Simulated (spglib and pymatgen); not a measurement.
## GdPPt in P-6m2

```cif
data_GdPPt
_chemical_formula_sum 'Gd1 P1 Pt1'
_space_group_name_H-M_alt 'P-6m2'
_space_group_IT_number 187
_space_group_name_Hall 'P -6 2'
_cell_length_a 4.12323
_cell_length_b 4.12323
_cell_length_c 3.96081
_cell_angle_alpha 90.000
_cell_angle_beta 90.000
_cell_angle_gamma 120.000
loop_
_atom_site_label
_atom_site_type_symbol
_atom_site_symmetry_multiplicity
_atom_site_Wyckoff_symbol
_atom_site_fract_x
_atom_site_fract_y
_atom_site_fract_z
_atom_site_occupancy
Gd1 Gd 1 a 0.00000 0.00000 0.00000 1
P1 P 1 f 0.66667 0.33333 0.50000 1
Pt1 Pt 1 d 0.33333 0.66667 0.50000 1
```

Task: Do the factor-group analysis of the Γ-point phonons.

Result: Point group -6m2, 3 atoms in the primitive cell, 9 modes. Γ = 3E' + 3A2''. Acoustic: E' + A2''. IR active: 2E' + 2A2''. Raman active: 2E'. Silent: none. (Labels as in phonopy's character tables, standard setting.)

Coordinates from mp-16340 of the Materials Project (computed, not measured). Analysis: spglib and pymatgen, 0.01 Å.
